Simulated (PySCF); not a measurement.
Gas-phase reaction: 2 H₂S₂ = 2 H₂S + S₂

Energies from PySCF (xtb for GFN2), thermal terms from the rigid-rotor harmonic-oscillator model, ideal gas at 1 bar. † marks an energy on the PBE0/def2-TZVP geometry and frequencies; other levels use their own. CCSD(T) freezes the core. Open shells (unrestricted): S₂ (multiplicity 3); the rest are closed-shell singlets. GFN2 has no spin-polarisation term. CCSD(T) isn't extrapolated to the basis-set limit.

| level | ΔH°(298 K), kJ |
|---|---|
| BLYP/def2-TZVP† | [?] |
| CCSD(T)/def2-SVP† | [?] |
| GFN2-xTB | 94 |
| PBE0/def2-QZVP† | 52 |
| PBE0/def2-SVP† | 34 |

Problem. What belongs in the gaps?

Solution. 
- BLYP/def2-TZVP†, ΔH°(298 K), kJ: 22
- CCSD(T)/def2-SVP†, ΔH°(298 K), kJ: 6
